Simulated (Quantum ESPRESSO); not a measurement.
## Electric field gradients in Cs2LiTlCl6

```
CELL_PARAMETERS angstrom
      0.00000     5.30104     5.30104
      5.30104     0.00000     5.30104
      5.30104     5.30104     0.00000
ATOMIC_POSITIONS crystal
  Cs 0.75000 0.75000 0.75000
  Cs 0.25000 0.25000 0.25000
  Li 0.50000 0.50000 0.50000
  Tl 0.00000 0.00000 0.00000
  Cl 0.75092 0.24908 0.24908
  Cl 0.24908 0.75092 0.75092
  Cl 0.24908 0.75092 0.24908
  Cl 0.75092 0.24908 0.75092
  Cl 0.24908 0.24908 0.75092
  Cl 0.75092 0.75092 0.24908
```
Geometry: a computed entry of the Materials Project; it was not checked against measured cells. It is Cs2LiTlCl6 in Fm-3m; whether this form has been observed was not checked. Stability against distortions was not tested.

Principal values are ordered |Vxx| ≤ |Vyy| ≤ |Vzz|, η = (Vxx − Vyy)/Vzz, and C_Q = eQVzz/h is given by its size. Cores are frozen. Against all-electron runs on small test molecules, this scheme's |Vzz| missed by −3 to −9 % on Cl.

Quadrupole moments taken as inputs (sizes, barn, from the tables of PySCF and pymatgen): ¹³³Cs 0.00343, ⁷Li 0.0401, ³⁵Cl 0.0817.

Problem. What do the calculations give at each independent site (field gradients by a PBE PAW density (pw.x of a modified build of Quantum ESPRESSO, JTH datasets) with the all-electron reconstruction of Petrilli and co-workers, 25 Ha, k-mesh 4×4×4 through Γ)?

Solution. 
```json
[
 {"site": "Cs (atoms 1, 2)", "site symmetry": "-43m", "Vzz (a.u.)": "0", "η_Q": "–", "∣C_Q∣ (MHz)": "0 (¹³³Cs)"},
 {"site": "Li (atom 3)", "site symmetry": "m-3m", "Vzz (a.u.)": "0", "η_Q": "–", "∣C_Q∣ (MHz)": "0 (⁷Li)"},
 {"site": "Tl (atom 4)", "site symmetry": "m-3m", "Vzz (a.u.)": "0", "η_Q": "–", "∣C_Q∣ (MHz)": "–"},
 {"site": "Cl (atoms 5, 6, 7, 8, 9, 10)", "site symmetry": "4mm", "Vzz (a.u.)": "1.589", "η_Q": "0.00", "∣C_Q∣ (MHz)": "30.5 (³⁵Cl)"}
]
```
